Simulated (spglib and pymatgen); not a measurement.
GdPPd: a form to analyse

The cell below is in an arbitrary setting: basis, origin, orientation and order of atoms are not standard.

```
GdPPd
1.0
    1.70961     5.42028    -4.45042
   -1.43476    -1.33394     3.67852
    5.70130    -1.28481     6.47966
Gd P Pd
2 2 2
Direct
  0.18318   0.75794   0.08156
  0.18318   0.25794   0.58156
  0.51652   0.50794   0.33156
  0.84985   0.00794   0.83156
  0.84985   0.50794   0.33156
  0.51652   0.00794   0.83156
```

Q: Determine the space group and list the independent atoms.

A: Hexagonal, point group 6/mmm, Pearson symbol hP6; the primitive cell holds 6 atoms. Sites, in one of the equivalent choices of origin:

Space group P6₃/mmc (No. 194); a = b = 4.1677 Å, c = 7.6663 Å, α = β = 90.00°, γ = 120.00°

| atom | site | symmetry | x | y | z |
|---|---|---|---|---|---|
| Gd | 2a | -3m. | 0.0000 | 0.0000 | 0.0000 |
| P | 2d | -6m2 | 0.6667 | 0.3333 | 0.2500 |
| Pd | 2c | -6m2 | 0.3333 | 0.6667 | 0.2500 |

Structure: Materials Project mp-1077329, relaxed with DFT. Worked out with spglib and pymatgen to 0.01 Å.
